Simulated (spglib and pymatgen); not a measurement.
RbNbWO6: one structure

Space group Imma (No. 74); a = 7.4122 Å, b = 7.4805 Å, c = 10.5602 Å, α = β = γ = 90.00°

```tsv
atom	site	symmetry	x	y	z
Rb	4e	mm2	0.0000	0.7500	0.1261
Nb	4b	2/m..	0.0000	0.0000	0.5000
W	4c	.2/m.	0.2500	0.2500	0.2500
O	4e	mm2	0.0000	0.2500	0.1910
O	4e	mm2	0.0000	0.2500	0.5637
O	16j	1	0.3096	0.0675	0.1272
```

**Question.** With the formal charges Rb +1, Nb +5, W +6, O -2, give the electrostatic site potentials and the Ewald energy per formula unit.

**Answer.** Ewald energy -472.05 eV per RbNbWO6 (-45546 kJ/mol). Potentials: Rb (4e) -11.45 V, Nb (4b) -51.12 V, W (4c) -58.92 V, O (4e at 0.000, 0.250, 0.191) 29.19 V, O (4e at 0.000, 0.250, 0.564) 24.66 V, O (16j) 26.98 V (zero of potential: the cell average). This is the point-charge term alone, without repulsion, polarisation or covalency.

Coordinates from mp-1219587 of the Materials Project (computed, not measured). By spglib and pymatgen, symprec 0.01 Å.
